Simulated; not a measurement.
# How far to go with the k-point mesh at a smearing width of 0.3 eV: Ag2S (I4mm, 3 atoms in the cell)

```xyz
3
Lattice="0.0000 3.1084 3.1084 3.1084 0.0000 3.1084 3.1084 3.1084 0.0000" Properties=species:S:1:pos:R:3 pbc="T T T"
Ag     4.6626     4.6626     4.6626
Ag     1.5542     1.5542     1.5542
S      0.0000     0.0000     0.0500
```

Level of theory: PBEsol, default PAW files made with PBE (plane waves).

Base settings: basis.ecutwfc = 420 eV; kpoints.mp_grid.grid = 9 9 9; hamiltonian.xc = pbesol; hamiltonian.pseudopotentials = {kind: paw} (the program's default PAW files); scf.occupations.method = fermi_dirac; scf.occupations.width = 0.1 eV.

In this ladder: scf.occupations.width = 0.3 eV.

Only quantities that move along the ladder and can be compared are tabulated.

The count of work is k-points × plane waves × bands × iterations; it is no time. 

The starting cell comes from a database of computed structures (which also holds hypothetical and non-ambient phases and stackings), without a prior relaxation at this level. Its lattice was rescaled by up to half a per cent. One atom was moved a little off its site on purpose. In the base run, with a pressure of about -4 GPa the cell is away from its equilibrium volume at this level. The program's pressure includes its estimate of the finite-basis (Pulay) stress. The run gives no clean gap (levels at the Fermi energy touch, overlap or are partly filled at this smearing), which alone does not show that the compound is a metal.

| kpoints.mp_grid.grid | free energy less the last step's (meV/atom) | pressure (GPa) | largest difference of a force vector from the last step's (eV/Å) | count of work / last |
|---|---|---|---|---|
| 3 3 3 | 55.77 | -3.45 | 0.015 | 0.0072 |
| 4 4 4 | 13.46 | -3.91 | 0.006 | 0.016 |
| 5 5 5 | 3.13 | -4.09 | 0.002 | 0.022 |
| 6 6 6 | 0.74 | -4.15 | 0.000 | 0.036 |
| 7 7 7 | 0.19 | -4.17 | 0.000 | 0.048 |
| 8 8 8 | 0.04 | -4.17 | 0.000 | 0.071 |
| 10 10 10 | 0.00 | -4.17 | 0.000 | 0.12 |
| 12 12 12 | 0.00 | -4.17 | 0.000 | 0.20 |
| 18 18 18 | 0.00 | -4.17 | 0.000 | 0.58 |
| 22 22 22 | 0.00 | -4.17 | 0.000 | 1.0 |

Coarsest kpoints.mp_grid.grid that holds the free energy within 0.5 meV/atom of the last step, with all finer ones: 7 7 7, at 0.048 of the last step's count of work; the step before is off by 0.74 meV/atom.

Coarsest kpoints.mp_grid.grid that holds the pressure within 0.1 GPa of the last step, with all finer ones: 5 5 5, at 0.022 of the last step's count of work; the step before is off by 0.26 GPa.

Coarsest kpoints.mp_grid.grid that holds the forces within 0.01 eV/Å of the last step, with all finer ones: 4 4 4, at 0.016 of the last step's count of work; the step before is off by 0.015 eV/Å.

Keys are those of the program.
